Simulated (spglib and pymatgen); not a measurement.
```
CELL_PARAMETERS angstrom
      3.19154    -5.59339     0.00000
      3.19154     5.59339     0.00000
     -2.02882     0.00000     7.40187
ATOMIC_POSITIONS crystal
  V  0.32130 0.67870 0.00000
  Ag 0.67139 0.32861 0.00000
  P  0.04041 0.04759 0.14973
  P  0.95241 0.95959 0.85027
  Se 0.96798 0.62254 0.76406
  Se 0.37746 0.03202 0.23594
  Se 0.11684 0.43170 0.23231
  Se 0.56830 0.88316 0.76769
  Se 0.24110 0.29060 0.77296
  Se 0.70940 0.75890 0.22704
```

Task: Give it as an XYZ file.

Result: 
```xyz
10
Lattice="3.1915 -5.5934 0.0000 3.1915 5.5934 0.0000 -2.0288 0.0000 7.4019" Properties=species:S:1:pos:R:3 pbc="T T T"
V      3.1915     1.9991     0.0000
Ag     3.1915    -1.9173     0.0000
P     -0.0229     0.0402     1.1083
P      4.3772     0.0402     6.2936
Se     3.5261    -1.9322     5.6555
Se     0.8282    -1.9322     1.7464
Se     1.2794     1.7611     1.7195
Se     3.0749     1.7611     5.6823
Se     0.1287     0.2769     5.7213
Se     4.2255     0.2769     1.6805
```

Structure: Materials Project mp-6543, relaxed with DFT. Analysis: spglib and pymatgen, 0.01 Å.
